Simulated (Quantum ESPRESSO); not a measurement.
Field gradients of Cs$_{2}$InBiCl$_{6}$ from the PAW reconstruction of the field gradient on a scalar-relativistic PBE ground state (a modified build of Quantum ESPRESSO, JTH datasets), 25 Ha, k-mesh 4×4×4 through Γ:

```yaml
crystal:
  lattice:
    - [0.00000, 5.73828, 5.73828]
    - [5.73828, 0.00000, 5.73828]
    - [5.73828, 5.73828, 0.00000]
  atoms:
    - { symbol: Cs, position: [0.75000, 0.75000, 0.75000] }
    - { symbol: Cs, position: [0.25000, 0.25000, 0.25000] }
    - { symbol: In, position: [0.50000, 0.50000, 0.50000] }
    - { symbol: Bi, position: [0.00000, 0.00000, 0.00000] }
    - { symbol: Cl, position: [0.76195, 0.23805, 0.23805] }
    - { symbol: Cl, position: [0.23805, 0.76195, 0.76195] }
    - { symbol: Cl, position: [0.23805, 0.76195, 0.23805] }
    - { symbol: Cl, position: [0.76195, 0.23805, 0.76195] }
    - { symbol: Cl, position: [0.23805, 0.23805, 0.76195] }
    - { symbol: Cl, position: [0.76195, 0.76195, 0.23805] }
```
Geometry: a computed entry of the Materials Project; it was not checked against measured cells. It is Cs2InBiCl6 in Fm-3m; whether this form has been observed was not checked. Stability against distortions was not tested.

Vzz is the sum of three terms, each taken along its main axis: the smooth valence density, the ions (nucleus and frozen core) with the augmentation charges of all other spheres, and the all-electron minus smooth density in the atom's own sphere. The split hangs on the datasets.  Cores are frozen. Against all-electron runs on small test molecules, this scheme's |Vzz| missed by −3 to −9 % on Cl.

| site | smooth valence density | ions and other spheres | own sphere | Vzz (a.u.) |
|---|---|---|---|---|
| Cl (atoms 5, 6, 7, 8, 9, 10) | -0.078 | 0.167 | … | … |

Q: What belongs in the gaps?

A: 
- Cl (atoms 5, 6, 7, 8, 9, 10), own sphere: 1.026
- Cl (atoms 5, 6, 7, 8, 9, 10), Vzz (a.u.): 1.116
